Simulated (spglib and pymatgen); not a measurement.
Total pair distribution g(r) of the ideal crystal, all pairs weighted alike, broadened by a Gaussian of σ = 0.08 Å:

(r (Å), g(r)): (1.1, 0.00); (1.2, 0.03); (1.3, 0.43); (1.4, 1.67); (1.5, 2.05); (1.6, 0.91); (1.7, 0.13); (1.8, 0.22); (1.9, 0.71); (2.0, 0.50); (2.1, 0.07); (2.2, 0.00); (2.3, 0.01); (2.4, 0.25); (2.5, 1.35); (2.6, 1.79); (2.7, 2.03); (2.8, 2.21); (2.9, 1.33); (3.0, 1.31); (3.1, 1.37); (3.2, 0.77); (3.3, 0.38); (3.4, 0.84); (3.5, 0.66); (3.6, 0.81); (3.7, 1.62); (3.8, 1.05); (3.9, 0.57); (4.0, 1.21); (4.1, 1.43); (4.2, 1.25); (4.3, 0.97); (4.4, 1.05); (4.5, 0.71); (4.6, 0.39); (4.7, 0.70); (4.8, 0.74); (4.9, 0.33); (5.0, 0.75); (5.1, 1.07); (5.2, 1.42); (5.3, 1.66); (5.4, 1.19); (5.5, 1.27); (5.6, 1.54); (5.7, 1.51); (5.8, 1.46); (5.9, 1.34); (6.0, 0.90)

**Question.** To which candidate does the pair distribution belong?
A. GdCoC2, Amm2 (No. 38), a = 3.6430 Å, b = 4.4838 Å, c = 6.0039 Å, α = β = γ = 90.00°
B. Gd3SnC, Pm-3m (No. 221), a = b = c = 4.9475 Å, α = β = γ = 90.00°
C. GdCo3B2, P6/mmm (No. 191), a = b = 5.0595 Å, c = 2.9326 Å, α = β = 90.00°, γ = 120.00°
D. Gd2B3C2, Cmmm (No. 65), a = 3.4227 Å, b = 13.6760 Å, c = 3.7258 Å, α = β = γ = 90.00°

**Answer.** D, Gd2B3C2, Cmmm (No. 65), a = 3.4227 Å, b = 13.6760 Å, c = 3.7258 Å, α = β = γ = 90.00°

Other candidates: GdCo3B2, DFT-relaxed, Materials Project mp-21252; GdCoC2, DFT-relaxed, Materials Project mp-1018146; Gd3SnC, DFT-relaxed, Materials Project mp-1207074.

Structure: Materials Project mp-28702, relaxed with DFT. By spglib and pymatgen, symprec 0.01 Å.
